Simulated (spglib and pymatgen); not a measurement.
```
CELL_PARAMETERS angstrom
     -4.66526     4.66526     4.66526
      4.66526    -4.66526     4.66526
      4.66526     4.66526    -4.66526
ATOMIC_POSITIONS crystal
  Nd 0.00000 0.00000 0.00000
  Sb 0.34059 0.18254 0.84195
  Sb 0.65941 0.81746 0.15805
  Sb 0.34059 0.49864 0.15805
  Sb 0.65941 0.50136 0.84195
  Sb 0.84195 0.34059 0.18254
  Sb 0.15805 0.65941 0.81746
  Sb 0.15805 0.34059 0.49864
  Sb 0.84195 0.65941 0.50136
  Sb 0.18254 0.84195 0.34059
  Sb 0.81746 0.15805 0.65941
  Sb 0.49864 0.15805 0.34059
  Sb 0.50136 0.84195 0.65941
  Ru 0.00000 0.00000 0.50000
  Ru 0.50000 0.50000 0.50000
  Ru 0.00000 0.50000 0.00000
  Ru 0.50000 0.00000 0.00000
```

Problem. Compute the reciprocal basis b1, b2, b3 (a_i·b_j = 2π δ_ij).

Solution. rows in 1/Å:
```
0.0000  0.6734  0.6734
0.6734  0.0000  0.6734
0.6734  0.6734  0.0000
```

Zone volume 0.6107 Å⁻³.

Problem. Reduce the Γ-centred 4×4×4 Monkhorst–Pack mesh by symmetry and time reversal: how many points are left?

Solution. 8 of 64.

Coordinates from mp-1189354 of the Materials Project (computed, not measured). Worked out with spglib and pymatgen to 0.01 Å.
